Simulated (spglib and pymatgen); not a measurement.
An unreduced description of a crystal follows.

```
CELL_PARAMETERS angstrom
      0.00000    11.56682     3.51074
      5.98320   -11.56682     3.51074
      0.00000    11.56682     0.00000
ATOMIC_POSITIONS crystal
  B  0.03873 0.85302 0.41004
  B  0.75839 0.13336 0.03628
  B  0.17514 0.71661 0.48784
  B  0.42292 0.46883 0.48479
  B  0.92292 0.96883 0.36409
  B  0.12198 0.76977 0.09416
  B  0.87420 0.01755 0.08223
  B  0.53873 0.35302 0.97560
  B  0.78655 0.10520 0.40115
  B  0.25839 0.63336 0.47072
  B  0.62198 0.26977 0.95848
  B  0.28655 0.60520 0.99321
  B  0.37420 0.51755 0.96153
  B  0.67514 0.21661 0.35216
  B  0.01057 0.88118 0.04517
  B  0.51057 0.38118 0.45311
  Cr 0.77945 0.61230 0.38368
  Cr 0.51767 0.87408 0.40724
  Cr 0.27945 0.11230 0.03908
  Cr 0.01767 0.37408 0.06264
  Sm 0.27458 0.11717 0.32038
  Sm 0.02254 0.36921 0.32446
  Sm 0.52254 0.86921 0.12594
  Sm 0.77458 0.61717 0.12186
```

**Question.** Determine the space group and list the independent atoms.

**Answer.** Orthorhombic, point group mmm, Pearson symbol oP24; the primitive cell holds 24 atoms. Sites, in one of the equivalent choices of origin:

Space group Pbam (No. 55); a = 5.9832 Å, b = 11.5668 Å, c = 3.5107 Å, α = 90.00°, β = 90.00°, γ = 90.00°

| atom | site | symmetry | x | y | z |
|---|---|---|---|---|---|
| Sm | 4g | ..m | 0.1240 | 0.1507 | 0.0000 |
| Cr | 4g | ..m | 0.1191 | 0.4223 | 0.0000 |
| B | 4h | ..m | 0.2766 | 0.3178 | 0.5000 |
| B | 4h | ..m | 0.3598 | 0.4672 | 0.5000 |
| B | 4h | ..m | 0.3880 | 0.0460 | 0.5000 |
| B | 4h | ..m | 0.4756 | 0.1896 | 0.5000 |

Coordinates from mp-1191882 of the Materials Project (computed, not measured). (spglib and pymatgen; tolerance 0.01 Å.)
